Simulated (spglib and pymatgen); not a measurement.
```yaml
crystal:
  lattice:
    - [4.43858, 0.00000, 0.00000]
    - [0.00000, 4.43858, 0.00000]
    - [0.00000, 0.00000, 11.37017]
  atoms:
    - { symbol: K, position: [0.50000, 0.50000, 0.50694] }
    - { symbol: Eu, position: [0.00000, 0.00000, 0.99586] }
    - { symbol: Cu, position: [0.00000, 0.50000, 0.23815] }
    - { symbol: Cu, position: [0.50000, 0.00000, 0.23815] }
    - { symbol: Te, position: [0.00000, 0.00000, 0.36566] }
    - { symbol: Te, position: [0.00000, 0.50000, 0.77000] }
    - { symbol: Te, position: [0.50000, 0.00000, 0.77000] }
    - { symbol: Te, position: [0.50000, 0.50000, 0.09243] }
```

Problem. Give the reciprocal lattice vectors (with 2π) and the volume of the Brillouin zone.

Solution. rows in 1/Å:
```
1.4156  0.0000  0.0000
0.0000  1.4156  0.0000
0.0000  0.0000  0.5526
```

Zone volume 1.107 Å⁻³.

Problem. How many irreducible k-points remain of a Γ-centred 10×10×4 mesh, with time reversal?

Solution. 63 of 400.

Coordinates from mp-624928 of the Materials Project (computed, not measured). By spglib and pymatgen, symprec 0.01 Å.
